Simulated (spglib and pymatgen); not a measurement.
# CsYbI3 in Pnma

```cif
data_Cs4I12Yb4
_chemical_formula_sum 'Cs4 Yb4 I12'
_space_group_name_H-M_alt 'Pnma'
_space_group_IT_number 62
_space_group_name_Hall '-P 2ac 2n'
_cell_length_a 8.78459
_cell_length_b 12.39947
_cell_length_c 8.57107
_cell_angle_alpha 90.000
_cell_angle_beta 90.000
_cell_angle_gamma 90.000
loop_
_atom_site_label
_atom_site_type_symbol
_atom_site_symmetry_multiplicity
_atom_site_Wyckoff_symbol
_atom_site_fract_x
_atom_site_fract_y
_atom_site_fract_z
_atom_site_occupancy
Cs1 Cs 4 c 0.45011 0.25000 0.02032 1
Yb1 Yb 4 a 0.00000 0.00000 0.00000 1
I1 I 4 c 0.00274 0.25000 0.94436 1
I2 I 8 d 0.20713 0.02749 0.29474 1
```

**Question.** Do the factor-group analysis of the Γ-point phonons.

**Answer.** Point group mmm, 20 atoms in the primitive cell, 60 modes. Γ = 7Ag + 5B1g + 7B2g + 5B3g + 8Au + 10B1u + 8B2u + 10B3u. Acoustic: B1u + B2u + B3u. IR active: 9B1u + 7B2u + 9B3u. Raman active: 7Ag + 5B1g + 7B2g + 5B3g. Silent: 8Au. (Labels as in phonopy's character tables, standard setting.)

**Question.** Which tensor components does the point group allow?

**Answer.** 
| Item | Value |
|---|---|
| Point group | mmm |
| Centre of inversion | yes |
| Chiral (Sohncke) group | no |
| Spontaneous polarisation | forbidden |
| Dielectric tensor | 3 independent; non-zero ε11, ε22, ε33 |
| Piezoelectric tensor | all zero |
| Elastic tensor | 9 independent; non-zero C11, C12, C13, C22, C23, C33, C44, C55, C66 |

(Cartesian frame: a along x, b in the xy plane; Voigt indices.)

Coordinates from mp-1185576 of the Materials Project (computed, not measured). Analysis: spglib and pymatgen, 0.01 Å.
